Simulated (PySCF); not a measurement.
Gas-phase reaction: Sn(CH3)4 ⇌ SnH4 + C4H8 (isobutene)

Energies from PySCF (xtb for GFN2), thermal terms from the rigid-rotor harmonic-oscillator model, ideal gas at 1 bar. † marks an energy on the PBE0/def2-TZVP geometry and frequencies; other levels use their own. All species are closed-shell singlets. B3LYP is the form with VWN-RPA correlation. Sn: scalar-relativistic def2 core potential, no spin-orbit coupling. The harmonic model lacks anharmonicity and excited electronic states, which grow with temperature; levels with a mode under 35 cm⁻¹ are left out. Internal rotation in Sn(CH3)4, C4H8 (isobutene) is treated as a harmonic vibration of one conformer, which makes the entropy rough.

ΔH° and ΔS° at 298 K: B3LYP/def2-TZVP† 124 kJ, 107 J/K; BLYP/def2-TZVP† 116 kJ, 107 J/K; GFN2-xTB -68 kJ, 101 J/K.

Problem. With the heat capacities included, give log10 K (1 bar) at 800, 1200, 1400, 1600, 1800 K from B3LYP/def2-TZVP†, BLYP/def2-TZVP†, GFN2-xTB.

Solution. 
```
T (K)  B3LYP/def2-TZVP†  BLYP/def2-TZVP†  GFN2-xTB
-----  ----------------  ---------------  --------
800                -2.8             -2.3       9.4
1200               -0.3              0.0       7.7
1400                0.3              0.6       7.2
1600                0.9              1.1       6.9
1800                1.3              1.5       6.6
```
